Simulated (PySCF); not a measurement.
Gas-phase reaction: BHF₂ + O ⇌ BF₂OH

Energies from PySCF, thermal terms from the rigid-rotor harmonic-oscillator model, ideal gas at 1 bar. † marks an energy on the PBE0/def2-TZVP geometry and frequencies; other levels use their own. MP2 and CCSD(T) freeze the core. Open shells (unrestricted): O (multiplicity 3); the rest are closed-shell singlets. Spin-orbit splitting is ignored; it lowers the true energy and changes the entropy of O. BF₂OH: computed as isolated molecules; such fragments, hydroxides, amides, oligomers or adducts are transient or little studied in the gas. MP2 isn't extrapolated to the basis-set limit. CCSD(T) isn't extrapolated to the basis-set limit.

BLYP/def2-TZVP† gives ΔH°(298 K) = -596 kJ.

What do PBE0/def2-TZVP, MP2/def2-SVP†, CCSD(T)/def2-TZVPP† give?

PBE0/def2-TZVP: -597 kJ; MP2/def2-SVP†: -602 kJ; CCSD(T)/def2-TZVPP†: -586 kJ. For scale, ΔH°(298 K) is -596 kJ at this level, -604 kJ at ωB97M-V/def2-TZVP†, and runs from -897 to -369 kJ over the 20 levels computed.
